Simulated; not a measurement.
Input (RPA@PBE/cc-pVQZ):

Input for the program:
```yaml
crystal:
  periodic: [false, false, false]
  atoms:
    - {symbol: Ge, position_ang: [-1.07623954, -0.33385823, 0.28248897]}
    - {symbol: F, position_ang: [-1.65312150, 1.36401441, -0.11715138]}
    - {symbol: Br, position_ang: [1.44717150, -0.01985350, -0.19308514]}
    - {symbol: H, position_ang: [-1.33324393, -0.89779389, -1.22730481]}
basis:
  gaussian:
    orbitals: cc-pVQZ
hamiltonian:
  xc: pbe
total_charge: -1
magnetization: {spin_polarized: false}
correlation: {method: rpa, electrons: outside_noble_gas}
```

Output:

```
Functional definition: PBE
integrals: 0.48 GiB planned
1393 factors; integrals over basis functions are off by at most 8.8e-4 eV
mean field: 1.60 GiB planned
mean field evaluation 1: about -129281.1362 eV, gradient 4.2e1 eV
mean field evaluation 2: about -129281.1302 eV, gradient 4.2e1 eV
mean field evaluation 4: about -129283.6454 eV, gradient 1.0e1 eV
mean field evaluation 8: about -129283.7535 eV, gradient 1.1e0 eV
mean field evaluation 16: about -129283.7564 eV, gradient 4.9e-4 eV
mean field -129283.75636024 eV, -4751.0904145613 hartree, gradient 1.8e-6 eV, S^2 0.000000; 0 other end points of the search recorded, 0 dependent functions left out
29 core orbitals not correlated
reference -129199.88491347 eV, -4748.0081957426 hartree; 10, 10 occupied and 182, 182 virtual orbitals, 1393 factors
Total energy: -129226.06961587 eV, -4748.9704658071 hartree
```

It need not be the lowest isomer of its formula. Whether it binds its extra electron was not tested at this geometry.
